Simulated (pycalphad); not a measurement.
All values are pycalphad results on the COST 507 light-alloy database (1999) (1 atm), not direct measurements. The data set is of 1999 and partly superseded. Amounts are mole fractions of atoms. Diffusion is slow at the low end, where real alloys seldom reach equilibrium.

Question: Give the equilibrium state of Al-1.597Mg-1.136Mn (wt.%) at 800 K.

Answer: 
```
T = 800.00 K, P = 101325 Pa, N = 1 mol of atoms
G = -31208 J/mol, H = 13395 J/mol, S = 55.75 J/(mol K)  (SER reference)
chemical potentials (J/mol): Al -30305, Mg -54360, Mn -114975
phase             fraction      x(Al)      x(Mg)      x(Mn)
FCC_A1              0.9706     0.9802     0.0183     0.0014
AL6MN               0.0294     0.8571       none     0.1429
```

Question: Give the equilibrium state of Al-1.597Mg-1.136Mn (wt.%) at 350 K.

Answer: 
```
T = 350.00 K, P = 101325 Pa, N = 1 mol of atoms
G = -10765 J/mol, H = 649 J/mol, S = 32.61 J/(mol K)  (SER reference)
chemical potentials (J/mol): Al -10040, Mg -16917, Mn -117512
phase             fraction      x(Al)      x(Mg)      x(Mn)
FCC_A1              0.9068     0.9891     0.0109   1.67e-09
AL12MN              0.0728     0.9231       none     0.0769
ALMG_BETA           0.0204     0.6114     0.3886       none
```

Database names, with the compositions (at.%) that they take in these runs: AL6MN: Al 86 Mn 14; AL12MN: Al 92 Mn 8; ALMG_BETA: Al 61 Mg 39. FCC_A1 is fcc. An entry "none" or "no" means that the model of the phase leaves that element out.
